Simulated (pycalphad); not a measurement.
An equivalent pycalphad script:

```python
from pycalphad import Database, equilibrium, calculate, variables as v
import numpy as np
db = Database('COST507.tdb')
comps = ['CU', 'Y', 'VA']
phases = ['BCC_A2', 'CU2Y_H', 'CU2Y_R', 'CU4Y', 'CU6Y', 'CU7Y2', 'CUY', 'FCC_A1', 'HCP_A3', 'LIQUID']
eq = equilibrium(db, comps, phases, {v.X('Y'): 0.514, v.T: np.arange(2000, 499, -75), v.P: 101325, v.N: 1}, output=['HM', 'SM'])
```

Computed with pycalphad from the COST 507 light-alloy database (1999), at 1 atm. The data set is of 1999 and partly superseded. Phase fractions are per mole of atoms. Kinetics are ignored, which matters at the lower temperatures.

Results at three of the temperatures:

```
T = 1700.00 K, P = 101325 Pa, N = 1 mol of atoms
G = -133381 J/mol, H = 34721 J/mol, S = 98.88 J/(mol K)  (SER reference)
chemical potentials (J/mol): Cu -132433, Y -134278
phase             fraction      x(Cu)       x(Y)
LIQUID              1.0000     0.4860     0.5140
```

```
T = 1250.00 K, P = 101325 Pa, N = 1 mol of atoms
G = -91316 J/mol, H = 18157 J/mol, S = 87.58 J/(mol K)  (SER reference)
chemical potentials (J/mol): Cu -93797, Y -88970
phase             fraction      x(Cu)       x(Y)
LIQUID              1.0000     0.4860     0.5140
```

```
T = 950.00 K, P = 101325 Pa, N = 1 mol of atoms
G = -68813 J/mol, H = -3581 J/mol, S = 68.66 J/(mol K)  (SER reference)
chemical potentials (J/mol): Cu -83802, Y -54641
phase             fraction      x(Cu)       x(Y)
CUY                 0.9720     0.5000     0.5000
HCP_A3              0.0280   3.47e-07     1.0000
```

Changes of the phase set, refined by bisection:

| T (K) | phases above | phases below |
|---|---|---|
| 1218.4 | liquid | CUY + liquid |
| 1069.9 | CUY + liquid | CUY + hcp |

Database names, with the compositions (at.%) that they take in these runs: CUY: Cu 50 Y 50. HCP_A3 is hcp.
